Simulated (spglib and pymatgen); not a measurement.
Ta3SeI7 in P6₃mc

```cif
data_I14Se2Ta6
_chemical_formula_sum 'Ta6 Se2 I14'
_space_group_name_H-M_alt 'P63mc'
_space_group_IT_number 186
_space_group_name_Hall 'P 6c -2c'
_cell_length_a 7.64371
_cell_length_b 7.64371
_cell_length_c 14.83595
_cell_angle_alpha 90.000
_cell_angle_beta 90.000
_cell_angle_gamma 120.000
loop_
_atom_site_label
_atom_site_type_symbol
_atom_site_symmetry_multiplicity
_atom_site_Wyckoff_symbol
_atom_site_fract_x
_atom_site_fract_y
_atom_site_fract_z
_atom_site_occupancy
Ta1 Ta 6 c 0.25950 0.12975 0.25016 1
Se1 Se 2 a 0.00000 0.00000 0.37760 1
I1 I 6 c 0.00413 0.50206 0.35440 1
I2 I 2 b 0.66667 0.33333 0.15395 1
I3 I 6 c 0.16780 0.33561 0.12376 1
```

Question: Decompose the zone-centre vibrations into irreducible representations and say which are IR or Raman active.

Answer: Point group 6mm, 22 atoms in the primitive cell, 66 modes. Γ = 8A1 + 3A2 + 8B1 + 3B2 + 11E1 + 11E2. Acoustic: A1 + E1. IR active: 7A1 + 10E1. Raman active: 7A1 + 10E1 + 11E2. Silent: 3A2 + 8B1 + 3B2. (Labels as in phonopy's character tables, standard setting.)

The structure is the DFT-relaxed one (GGA, GGA+U or r2SCAN) of Materials Project entry mp-29116. Analysis: spglib and pymatgen, 0.01 Å.
